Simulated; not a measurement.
## Phonons of CdIr in the L11 ordering

Question: is the lattice of CdIr in the L11 ordering stable, and if so, what are its coupling constant and resistivity?

Method: DFT PBEsol, scalar-relativistic, plane waves, PAW.

The structure was built from a prototype and need not be the compound's stable phase.

### 1. The starting structure

It takes space group R-3m (No. 166, trigonal). The conventional cell has a = 2.935 Å, b = 2.935 Å, c = 14.380 Å, α = 90.00°, β = 90.00°, γ = 120.00°. Nearest to Cd lie 6 Ir at 2.94 Å and 6 Cd at 2.94 Å. Nearest to Ir lie 6 Ir at 2.94 Å and 6 Cd at 2.94 Å. Farther neighbours are not listed.

### 2. Rough relaxation

The start is far from rest, so a relaxation with loose thresholds does the first part.

Contents of input.yaml:

```yaml
crystal:
  lattice:
    - [4.1512, 2.0756, 2.0756]
    - [2.0756, 4.1512, 2.0756]
    - [2.0756, 2.0756, 4.1512]
  atoms:
    - { symbol: Cd, position: [0.0, 0.0, 0.0] }
    - { symbol: Ir, position: [0.5, 0.5, 0.5] }
kpoints:
  mp_grid: { grid: [9, 9, 9] }
hamiltonian:
  xc: pbesol
scf:
  occupations: { method: gaussian, width: 0.1 }
output:
  forces: true
  stress: true
  eigenvalues: true
relax:
  adjacent_minimum: "off"
  f_tol: 0.05
  max_steps: 80
  cell: { stress_tol: 0.5 }
```

On the command line:

```bash
dft run input.yaml --threads 4 --pin off --max-ram 8192MiB --backend cpu --events-out ev --progress --plain --runs-dir out
```

Numbers of over 12 decimals in the logs are rounded to 6 here.

Output:

```text
The last accepted step is kept in <dir> (removed where the run ends without a failure and the disk answers)
basis.fft_grid_basis auto: the FFT boxes are laid along the combinations [[1, 0, -1], [0, 1, -1], [0, 0, 1]] of the cell's own vectors, 2.935, 2.935 and 5.084 Å long. The dense box has 20×20×36 points. Along the cell's own vectors, as sized, it would have 36×36×36, 3.24 times as many. Of the 12 symmetry operations that the crystal satisfies within crystal.symmetry.tolerance (time reversal apart; of a slab, those that [...]
Engine: dft, x86_64-unknown-linux-gnu
Pseudopotentials: kind: paw
Pseudopotential: Cd, paw, valence charge 20, recommended cutoff 420 eV (normal), Cd.paw
Pseudopotential: Ir, paw, valence charge 17, recommended cutoff 420 eV (normal), Ir.paw
Functional definition: PBEsol
  exchange = pbesol_x
  correlation = pbesol_c
Crystal: 2 atoms, lattice volume = 35.768 Å³
Basis set: ecut = 420 eV, 683 PW (Γ), FFT grids on a1−a3, a2−a3, a3, exchange–correlation on 40×40×72 points (8 copies of the dense FFT grid, shifted against one another)
Bands: 23, of which v1, the nominal top of the filled ones, is band 19 counted from 1 (18 counted from 0)
Symmetry: 12 space group operations
Space group: R-3m (ITA 166), of the structure as read, at distance tolerance 3.3e-5 Å
k-points: 85 of 729
Non-local potential: Cd, projectors of the file, l = 0: 3, l = 1: 2, l = 2: 2, l = 3: 1
Non-local potential: Ir, projectors of the file, l = 0: 3, l = 1: 2, l = 2: 2, l = 3: 1
PAW form: soft (Blöchl's): semilocal exchange-correlation on the pseudo side does not see the compensation charge
PAW frozen core: Cd, regenerated for the run's functional, and the local potential with it (the file was generated under x = pbe(κ = 0.804, μ = 0.219515), c = pbe(β = 0.066725))
PAW frozen core: Ir, regenerated for the run's functional, and the local potential with it (the file was generated under x = pbe(κ = 0.804, μ = 0.219515), c = pbe(β = 0.066725))
PAW one-centre angular grid: Cd, 590 points (default); XC on 64 Gauss nodes
PAW one-centre angular grid: Ir, 590 points (default); XC on 64 Gauss nodes
Initial density: superposition of atomic densities (neutral atoms: chi_scale 0, normalization atom), corrected by the library's trained network
Initial wavefunctions: pseudopotential atomic-orbital guess
Functional: x = pbesol(κ = 0.804, μ = 0.123457), c = pbesol(β = 0.046)
SCF iter   1: F=—  HF=-19982.450071 eV  |F-HF|=—  |Δ(HF+E_count)|=         —  Δρ=8.56e-3  dr2=2.50e-2  ethr=1.77e-3  ⟨swp⟩=5.0  Hψ=7390  notcnv=0
preconditioner: auto → Kerker (q_TF=auto, 2.744 Å⁻¹)  [metal: Δε(μ)=0.019 eV  Ē_g=11.132 eV  σ=0.100 eV  W_gap=0.10  n_scr=16 (ndim 8)  ℏωp=28.5 eV  f_vac=0.000  D(μ)=2.32/eV (n_scr^D=28)]
SCF iter   2: F=—  HF=-19982.444810 eV  |F-HF|=—  |Δ(HF+E_count)|=   5.26e-3  Δρ=2.90e-3  dr2=3.00e-3  ethr=6.75e-5  ⟨swp⟩=2.0  Hψ=3499  notcnv=0
SCF iter   3: F=—  HF=-19982.444072 eV  |F-HF|=—  |Δ(HF+E_count)|=   7.38e-4  Δρ=8.52e-4  dr2=1.99e-4  ethr=8.10e-6  ⟨swp⟩=2.0  Hψ=2330  notcnv=0
SCF iter   4: F=—  HF=-19982.444039 eV  |F-HF|=—  |Δ(HF+E_count)|=   3.32e-5  Δρ=1.51e-4  dr2=9.71e-6  ethr=5.38e-7  ⟨swp⟩=2.6  Hψ=2845  notcnv=0  defer=1
SCF iter   5: F=—  HF=-19982.444042 eV  |F-HF|=—  |Δ(HF+E_count)|=   2.97e-6  Δρ=3.73e-5  dr2=8.28e-7  ethr=2.62e-8  ⟨swp⟩=1.5  Hψ=2172  notcnv=0  defer=1
SCF iter   6: F=-19982.444042 eV  HF=-19982.444042 eV  |F-HF|=4.05e-8  |Δ(HF+E_count)|=   1.47e-7  Δρ=8.75e-6  dr2=5.58e-8  ethr=2.70e-10  ⟨swp⟩=5.7  Hψ=7474  notcnv=0
SCF 1 converged in 6 iterations: F = -19982.444042 eV  dr2 = 5.58e-8
  greatest PAW one-centre occupation: 1.000 electrons in one spin orbital (limit 2), on the Cd atom at site 0 (counted from 0), in its partial waves of l = 0
relax step   1: F+E_penalty+E_count = -19982.44404155 eV  Δ(F+E_penalty+E_count) = +0.000e0 eV  max|allowed force component| = 3.492e-28 eV/Å  Δτ_max = 0.0000 Å  P = -16.524 GPa  Ω = 35.768 Å³  (6 SCF iters, dr2 threshold 1.00e-7 eV, accepted)
Crystal: 2 atoms, lattice volume = 31.378 Å³
Basis set: ecut = 420 eV, 627 PW (Γ), FFT grids on a1−a3, a2−a3, a3, exchange–correlation on 40×40×72 points (8 copies of the dense FFT grid, shifted against one another)
Initial density: handed on by an earlier stage of this run
Initial wavefunctions: those handed on with the density
iter 1 solved again at ethr=3.66e-5 eV; its pass at ethr=3.10e-3 eV (dr2=1.35e-2 eV) is discarded
SCF iter   1: F=—  HF=-19982.656971 eV  |F-HF|=—  |Δ(HF+E_count)|=         —  Δρ=7.03e-3  dr2=1.39e-2  ethr=3.66e-5  ⟨swp⟩=1.0  Hψ=9829  notcnv=0
preconditioner: auto → Kerker (q_TF=auto, 2.804 Å⁻¹)  [metal: Δε(μ)=0.010 eV  Ē_g=12.215 eV  σ=0.100 eV  W_gap=0.06  n_scr=16 (ndim 8)  ℏωp=30.4 eV  f_vac=0.000  D(μ)=2.23/eV (n_scr^D=28)]
SCF iter   2: F=—  HF=-19982.653525 eV  |F-HF|=—  |Δ(HF+E_count)|=   3.45e-3  Δρ=3.30e-3  dr2=4.00e-3  ethr=3.66e-5  ⟨swp⟩=2.1  Hψ=2821  notcnv=0
SCF iter   3: F=—  HF=-19982.652283 eV  |F-HF|=—  |Δ(HF+E_count)|=   1.24e-3  Δρ=9.27e-4  dr2=4.95e-4  ethr=1.08e-5  ⟨swp⟩=2.6  Hψ=2760  notcnv=0
SCF iter   4: F=—  HF=-19982.652150 eV  |F-HF|=—  |Δ(HF+E_count)|=   1.33e-4  Δρ=2.33e-4  dr2=1.53e-5  ethr=1.34e-6  ⟨swp⟩=2.4  Hψ=2768  notcnv=0
SCF iter   5: F=—  HF=-19982.652161 eV  |F-HF|=—  |Δ(HF+E_count)|=   1.08e-5  Δρ=9.74e-5  dr2=4.10e-6  ethr=4.14e-8  ⟨swp⟩=2.1  Hψ=3299  notcnv=0
SCF iter   6: F=-19982.652160 eV  HF=-19982.652160 eV  |F-HF|=6.06e-8  |Δ(HF+E_count)|=   6.79e-7  Δρ=2.29e-5  dr2=1.68e-7  ethr=5.41e-10  ⟨swp⟩=2.8  Hψ=7568  notcnv=0
SCF 2 converged in 6 iterations: F = -19982.652160 eV  dr2 = 1.68e-7
relax step   2: F+E_penalty+E_count = -19982.65216021 eV  Δ(F+E_penalty+E_count) = -2.081e-1 eV  max|allowed force component| = 7.152e-29 eV/Å  Δτ_max = 0.0000 Å  P = +4.753 GPa  Ω = 31.378 Å³  energy of the carried Pulay correction = +1.416e-3 eV  (6 SCF iters, dr2 threshold 2.00e-7 eV, accepted)
Crystal: 2 atoms, lattice volume = 32.246 Å³
Basis set: ecut = 420 eV, 651 PW (Γ), FFT grids on a1−a3, a2−a3, a3, exchange–correlation on 40×40×72 points (8 copies of the dense FFT grid, shifted against one another)
iter 1 solved again at ethr=1.87e-6 eV; its pass at ethr=3.10e-3 eV (dr2=6.92e-4 eV) is discarded
SCF iter   1: F=—  HF=-19982.663333 eV  |F-HF|=—  |Δ(HF+E_count)|=         —  Δρ=1.75e-3  dr2=7.07e-4  ethr=1.87e-6  ⟨swp⟩=2.2  Hψ=10393  notcnv=0
preconditioner: auto → Kerker (q_TF=auto, 2.792 Å⁻¹)  [metal: Δε(μ)=0.022 eV  Ē_g=12.063 eV  σ=0.100 eV  W_gap=0.12  n_scr=16 (ndim 8)  ℏωp=30.0 eV  f_vac=0.000  D(μ)=2.22/eV (n_scr^D=28)]
SCF iter   2: F=—  HF=-19982.663177 eV  |F-HF|=—  |Δ(HF+E_count)|=   1.57e-4  Δρ=7.92e-4  dr2=1.37e-4  ethr=1.87e-6  ⟨swp⟩=2.0  Hψ=2854  notcnv=0
SCF iter   3: F=—  HF=-19982.663124 eV  |F-HF|=—  |Δ(HF+E_count)|=   5.26e-5  Δρ=2.01e-4  dr2=1.06e-5  ethr=3.70e-7  ⟨swp⟩=2.2  Hψ=2525  notcnv=0
SCF iter   4: F=—  HF=-19982.663122 eV  |F-HF|=—  |Δ(HF+E_count)|=   1.52e-6  Δρ=3.30e-5  dr2=3.80e-7  ethr=2.88e-8  ⟨swp⟩=2.4  Hψ=3180  notcnv=0
SCF iter   5: F=-19982.663122 eV  HF=-19982.663122 eV  |F-HF|=5.98e-9  |Δ(HF+E_count)|=   6.43e-8  Δρ=4.55e-6  dr2=1.02e-8  ethr=5.41e-10  ⟨swp⟩=4.3  Hψ=6242  notcnv=0
SCF 3 converged in 5 iterations: F = -19982.663122 eV  dr2 = 1.02e-8
relax step   3: F+E_penalty+E_count = -19982.66312235 eV  Δ(F+E_penalty+E_count) = -1.096e-2 eV  max|allowed force component| = 8.415e-29 eV/Å  Δτ_max = 0.0000 Å  P = -1.005 GPa  Ω = 32.246 Å³  energy of the carried Pulay correction = +1.112e-3 eV  (5 SCF iters, dr2 threshold 2.00e-7 eV, accepted)
[...]
relax step   4: F+E_penalty+E_count = -19982.66416873 eV  Δ(F+E_penalty+E_count) = -1.046e-3 eV  max|allowed force component| = 8.415e-29 eV/Å  Δτ_max = 0.0000 Å  P = -0.124 GPa  Ω = 32.107 Å³  energy of the carried Pulay correction = +1.155e-3 eV  (5 SCF iters, dr2 threshold 2.00e-7 eV, accepted)
[...]
relax step   5: F+E_penalty+E_count = -19982.66430844 eV  Δ(F+E_penalty+E_count) = -1.397e-4 eV  max|allowed force component| = 3.029e-28 eV/Å  Δτ_max = 0.0000 Å  P = -0.006 GPa  Ω = 32.091 Å³  energy of the carried Pulay correction = +1.157e-3 eV  (4 SCF iters, dr2 threshold 2.00e-7 eV, accepted)
Initial wavefunctions: pseudopotential atomic-orbital guess (no wavefunctions were taken with the density)
iter 1 solved again at ethr=1.19e-8 eV; its pass at ethr=3.10e-3 eV (dr2=4.42e-6 eV) is discarded
SCF iter   1: F=—  HF=-19982.662820 eV  |F-HF|=—  |Δ(HF+E_count)|=         —  Δρ=3.15e-4  dr2=5.17e-6  ethr=1.19e-8  ⟨swp⟩=3.0  Hψ=12681  notcnv=0
preconditioner: auto → Kerker (q_TF=auto, 2.794 Å⁻¹)  [metal: Δε(μ)=0.015 eV  Ē_g=12.093 eV  σ=0.100 eV  W_gap=0.08  n_scr=16 (ndim 8)  ℏωp=30.0 eV  f_vac=0.000  D(μ)=2.13/eV (n_scr^D=28)]
SCF iter   2: F=—  HF=-19982.662814 eV  |F-HF|=—  |Δ(HF+E_count)|=   5.45e-6  Δρ=1.58e-4  dr2=1.45e-6  ethr=1.19e-8  ⟨swp⟩=2.1  Hψ=2868  notcnv=0
SCF iter   3: F=—  HF=-19982.662808 eV  |F-HF|=—  |Δ(HF+E_count)|=   6.57e-6  Δρ=3.29e-5  dr2=1.04e-7  ethr=3.92e-9  ⟨swp⟩=3.0  Hψ=3625  notcnv=0
SCF iter   4: F=—  HF=-19982.662808 eV  |F-HF|=—  |Δ(HF+E_count)|=   5.57e-9  Δρ=3.73e-6  dr2=9.14e-9  ethr=2.82e-10  ⟨swp⟩=2.5  Hψ=3413  notcnv=0
SCF iter   5: F=-19982.662808 eV  HF=-19982.662808 eV  |F-HF|=6.98e-10  |Δ(HF+E_count)|=   1.51e-9  Δρ=1.29e-6  dr2=9.67e-10  ethr=5.41e-12  ⟨swp⟩=4.0  Hψ=6324  notcnv=0
SCF 6 converged in 5 iterations: F = -19982.662808 eV  dr2 = 9.67e-10
relax step   6: F+E_penalty+E_count = -19982.66280792 eV  Δ(F+E_penalty+E_count) = +1.501e-3 eV  max|allowed force component| = 3.534e-28 eV/Å  Δτ_max = 0.0000 Å  P = +0.018 GPa  Ω = 32.091 Å³  stress off target by 1.95e-2 GPa  SCF on the basis re-selected at this cell (its energy is not comparable with the rows above)  (5 SCF iters)
basis re-selected at this cell: Δ(F+E_penalty+E_count) = +1.501e-3 eV, ΔP = +0.023 GPa vs the last step (what re-selecting the basis moved, of the pressure what is left beyond the Pulay correction that the steps carried, after the strain that the cell walked since its last selection, with what the two solves' SCF thresholds leave and, on support functions, any second-order correction that the steps lacked; it is no m [...]
SCF converged after 5 iterations
Free energy (F): -19982.662808 eV
Harris-Foulkes:  -19982.662808 eV  (|F-HF|=6.98e-10)
Internal energy: -19982.652167 eV  (E = F + TS)
E sigma→0 (E₀):  -19982.657487 eV
Entropy (-TS):   -0.010641 eV (-5.320 meV/atom)
Fermi energy:    20.789269 eV
--- Per-component energies (eV) ---
  E_band       = -415.710169
  E_kinetic    = 1129.792558
  E_local      = -3682.169029  (includes V_loc(G=0)·N_el)
  E_nonlocal   = 111.841498
  E_hartree    = 1659.234138
  E_xc         = -442.996179
  E_vxc        = -522.148274  (∫ρ·V_xc dr)
  E_paw        = -13101.079580  (= ΣΔE_a)
  E_vpaw       = -771.495982  (= ΣTr[D̂ρ^β])
  E_aug_tail   = 0.000070  (compensation charges beyond the density's cutoff)
  E_ewald      = -5657.882888
  E_core_change = 0.607244  (= ΣΔE_core)
  E_smearing   = -0.010641  (= −TS)
  E_closure    = -0.000000  (closes the sum)
  Σ components = -19982.662808   (vs F -19982.662808, Δ=0.00e0)
--- Forces (eV/Å), atoms counted from 1 ---
  atom   1  Cd    -0.00000000     0.00000000     0.00000000
  atom   2  Ir     0.00000000     0.00000000     0.00000000
  max |Σ_I F_I| component: 6.73e-28 eV/Å
--- Stress (GPa, compression-positive) ---
        0.017665      -0.001874      -0.001874
       -0.001874       0.017665      -0.001874
       -0.001874      -0.001874       0.017665
  P = ⅓ Tr σ = 0.0177 GPa (0.177 kbar)
--- Band table (eV; the first three rows and the last of 85) ---
  k-point 0: bands = [... 15 lower, 18.6163, 18.6163, 19.5078, 20.7968, 20.7968, 24.9753, 34.3147, 35.1122]
  k-point 1: bands = [... 15 lower, 18.3264, 18.7823, 18.9285, 20.6652, 21.8110, 25.0678, 34.0664, 35.5517]
  k-point 2: bands = [... 15 lower, 17.8477, 18.2263, 19.8002, 20.3355, 23.0417, 25.7908, 30.7210, 34.9361]
  k-point 84: bands = [... 15 lower, 17.7104, 18.2536, 18.7897, 20.4453, 20.4846, 31.7842, 33.1004, 35.2516]
--- Relaxed structure (5 steps of the walk, 5 accepted, 1 SCFs on fresh bases) ---
  F+E_penalty+E_count = -19982.66280792 eV   max|allowed force component| = 3.534e-28 eV/Å   (the final SCF, on the basis selected at the relaxed cell)
  cell:  # Å, volume = 32.0912 Å³
    - [3.972635, 1.954910, 1.954910]
    - [1.954910, 3.972635, 1.954910]
    - [1.954910, 1.954910, 3.972635]
  atoms:
    - { symbol: Cd, position: [0, 0, 0] }
    - { symbol: Ir, position: [0.500000, 0.500000, 0.500000] }
```

Wall time 4 s (4 threads of Intel Xeon Platinum 8488C (Sapphire Rapids), shared host); peak memory 0.45 GiB.

The steps of the relaxation:

| step | energy less that of the first step (eV) | largest force component (eV/Å) | pressure (GPa) | volume (Å³) |
| --- | --- | --- | --- | --- |
| 1 | 0.0000 | 0.0000 | -16.52 | 35.77 |
| 2 | -0.2081 | 0.0000 | 4.75 | 31.38 |
| 3 | -0.2191 | 0.0000 | -1.01 | 32.25 |
| 4 | -0.2201 | 0.0000 | -0.12 | 32.11 |
| 5 | -0.2203 | 0.0000 | -0.01 | 32.09 |
| 6* | -0.2188 | 0.0000 | 0.02 | 32.09 |

Relaxation steps marked * repeat the geometry before them on a plane-wave basis chosen anew for their cell, so energy and pressure can jump there.

Forces are held to the 12 operations that the run works with; a distortion that breaks them can't arise in this run.

| conventional cell, symmetrised | before | after | change |
| --- | --- | --- | --- |
| a (Å) | 2.935 | 2.853 | -2.8 % |
| b (Å) | 2.935 | 2.853 | -2.8 % |
| c (Å) | 14.380 | 13.653 | -5.1 % |
| volume (Å³/atom) | 17.88 | 16.05 | -10.3 % |

The relaxed structure:

```xyz
2
Lattice="3.9726 1.9549 1.9549 1.9549 3.9726 1.9549 1.9549 1.9549 3.9726" Properties=species:S:1:pos:R:3 pbc="T T T"
Cd    0.0000    0.0000    0.0000
Ir    3.9412    3.9412    3.9412
```

This step gave:

```yaml
pressure: 0.01767 GPa
volume_per_atom: 16.05 Å³
metallic_on_mesh: yes
gap_on_the_k_mesh: 0 eV
```

The largest force is now zero by symmetry and the largest stress component 0.018 GPa.

### 3. Relaxing cell and atoms

Lattice constant and positions set the bands and the force constants, so the cell is relaxed first.

Contents of input.yaml:

```yaml
crystal:
  lattice:
    - [3.9726354592, 1.9549101789, 1.9549101789]
    - [1.9549101789, 3.9726354592, 1.9549101789]
    - [1.9549101789, 1.9549101789, 3.9726354592]
  atoms:
    - { symbol: Cd, position: [0.0, 0.0, 0.0] }
    - { symbol: Ir, position: [0.5, 0.5, 0.5] }
kpoints:
  mp_grid: { grid: [12, 12, 12] }
hamiltonian:
  xc: pbesol
scf:
  occupations: { method: gaussian, width: 0.1 }
output:
  forces: true
  stress: true
  eigenvalues: true
  write_density: true
  write_potential: true
  elf: true
  volumetric_format: npy
relax:
  adjacent_minimum: "off"
  f_tol: 0.005
  max_steps: 80
  cell: { stress_tol: 0.05 }
```

Output:

```text
[the first part of the log is left out]
  E_xc         = -443.014910
  E_vxc        = -522.173266  (∫ρ·V_xc dr)
  E_paw        = -13101.065946  (= ΣΔE_a)
  E_vpaw       = -771.475278  (= ΣTr[D̂ρ^β])
  E_aug_tail   = 0.000075  (compensation charges beyond the density's cutoff)
  E_ewald      = -5659.001538
  E_core_change = 0.607244  (= ΣΔE_core)
  E_smearing   = -0.009250  (= −TS)
  E_closure    = -0.000000  (closes the sum)
  Σ components = -19982.678067   (vs F -19982.678067, Δ=0.00e0)
[...]
--- Stress (GPa, compression-positive) ---
       -0.000005       0.001422       0.001422
        0.001422      -0.000005       0.001422
        0.001422       0.001422      -0.000005
  P = ⅓ Tr σ = -0.0000 GPa (-0.000 kbar)
--- Band table (eV; the first three rows and the last of 189) ---
[...]
--- Relaxed structure (4 steps of the walk, 4 accepted, 1 SCFs on fresh bases) ---
[...]
cell:  # Å, volume = 32.0719 Å³
    - [3.969550, 1.951048, 1.951048]
    - [1.951048, 3.969550, 1.951048]
    - [1.951048, 1.951048, 3.969550]
  atoms:
    - { symbol: Cd, position: [0, 0, 0] }
    - { symbol: Ir, position: [0.500000, 0.500000, 0.500000] }
```

Wall time 6.4 s (4 threads); peak memory 0.5 GiB.

Relaxation path:

| step | energy less that of the first step (eV) | largest force component (eV/Å) | pressure (GPa) | volume (Å³) |
| --- | --- | --- | --- | --- |
| 1 | 0.0000 | 0.0000 | -0.13 | 32.09 |
| 2 | 0.0000 | 0.0000 | 0.21 | 32.04 |
| 3 | 0.0000 | 0.0000 | -0.07 | 32.08 |
| 4 | 0.0000 | 0.0000 | 0.00 | 32.07 |
| 5 | 0.0000 | 0.0000 | 0.00 | 32.07 |

The log counts 1 steps on a newly chosen plane-wave basis, not all of them marked here; energy and pressure can jump at such steps.

| conventional cell, symmetrised | before | after | change |
| --- | --- | --- | --- |
| a (Å) | 2.853 | 2.855 | +0.0 % |
| b (Å) | 2.853 | 2.855 | +0.0 % |
| c (Å) | 13.653 | 13.634 | -0.1 % |
| volume (Å³/atom) | 16.05 | 16.04 | -0.1 % |

The relaxed structure:

```
Cd Ir
1.0
     3.96955    1.95105    1.95105
     1.95105    3.96955    1.95105
     1.95105    1.95105    3.96955
Cd Ir
1 1
Direct
  0.00000 0.00000 0.00000
  0.50000 0.50000 0.50000
```

Numbers from this step:

* pressure: -4.90e-6 GPa
* volume per atom: 16.04 Å³

Electrostatic potential energy in the ac plane of the conventional cell at fractional y = 0.000, with atoms of Cd and Ir within 0.2 Å of it. With pseudopotentials it is smooth inside the atoms' cores, unlike the true potential.

Ten even steps from '0' (-33 eV) to '9' (23 eV), each cell a mean:
```
44456899986544
77789999998877
99999888889999
99987655568999
99998765678999
99999998999999
99999888889999
99987766678899
99988766778999
99999999999999
33568999998643
00015799974000
00026899985200
56789999998766
99999888889999
99987766678899
99988766778999
99999998999999
99999888889999
99987654568999
99998765678999
99999999999999
56678999998766
33456899876543
```
Columns run along a (2.9 Å; values clipped at the 3rd and 97th percentile), rows up along c (13.6 Å), edges of the conventional cell, whose origin can differ from the input's. Atoms in or near the plane, at fractional coordinates: Cd at (0.00, 0.00), Ir at (0.00, 0.50).

ELF in the ac plane of the conventional cell at fractional y = 0.000, with atoms of Cd and Ir within 0.2 Å of it. It is the smooth field of the valence electrons, not physical close to the nuclei.

Ten even steps from '_' (0.17) to '@' (0.79), each cell a mean:
```
%%##++--..__________::==++##
......______......______....
............::::::..........
::::::....::------::....::::
::::......::----::::......::
____....................____
____________________________
__________..::::::..________
..________..........______..
..........__________........
++++==--::..........::--==++
++**##**--::::::::::==####**
**####++--::::::::::==**##**
------::............::::----
........______________......
__________..::::::..________
__________..........________
____________________________
............::::::..........
::::....::::------::....::::
::::::....::------::....::::
..............::............
--::::..______..______..::--
@@%%**==::__________::==##@@
```
Columns run along a (2.9 Å), rows up along c (13.6 Å), edges of the conventional cell, whose origin can differ from the input's. Atoms in or near the plane, at fractional coordinates: Cd at (0.00, 0.00), Ir at (0.00, 0.50).

Valence density in the ac plane of the conventional cell at fractional y = 0.000, with atoms of Cd and Ir within 0.2 Å of it. It is the smooth field of the valence electrons, not physical close to the nuclei.

Values in e/Å³, 24 rows by 14 columns, each cell a mean:
```
15 12  7  3  1  0  0  0  0  0  1  4  8 13
 1  1  1  0  0  0  0  0  0  0  0  1  1  1
 0  0  0  0  0  0  1  1  1  0  0  0  0  0
 0  0  0  0  1  1  1  1  1  1  1  0  0  0
 0  0  0  0  1  1  1  1  1  1  1  0  0  0
 0  0  0  0  0  0  0  0  0  0  0  0  0  0
 0  0  0  0  0  0  0  0  0  0  0  0  0  0
 0  0  0  0  1  1  1  1  1  1  0  0  0  0
 0  0  0  0  0  1  1  1  1  1  0  0  0  0
 0  0  0  0  0  0  0  0  0  0  0  0  0  0
 3  3  2  1  1  0  0  0  0  0  1  1  2  3
 9  8  6  4  1  1  0  0  0  1  2  4  7  8
 7  7  5  3  1  1  0  0  0  1  1  3  6  7
 1  1  1  1  0  0  0  0  0  0  0  1  1  1
 0  0  0  0  0  0  0  0  0  0  0  0  0  0
 0  0  0  0  1  1  1  1  1  1  0  0  0  0
 0  0  0  0  0  1  1  1  1  1  0  0  0  0
 0  0  0  0  0  0  0  0  0  0  0  0  0  0
 0  0  0  0  0  0  1  1  1  0  0  0  0  0
 0  0  0  0  1  1  1  1  1  1  1  0  0  0
 0  0  0  0  1  1  1  1  1  1  1  0  0  0
 0  0  0  0  0  0  0  0  0  0  0  0  0  0
 3  3  2  1  0  0  0  0  0  0  0  1  2  3
20 16 10  4  1  0  0  0  0  1  2  5 11 17
```
Columns run along a (2.9 Å), rows up along c (13.6 Å), edges of the conventional cell, whose origin can differ from the input's. Atoms in or near the plane, at fractional coordinates: Cd at (0.00, 0.00), Ir at (0.00, 0.50).

The largest force is now zero by symmetry and the largest stress component 0.0014 GPa.

(Continued in part 2 of 3.)

[Logs are printed without paths, hosts, clocks, repeated set-up lines and the standing remarks that a program may print on its own settings, such as how far it seeks lower states.]

[Hosts, paths, dates, database ids (printed as entryN), source tags and the programs' standing remarks are cut or masked in the printed files.]
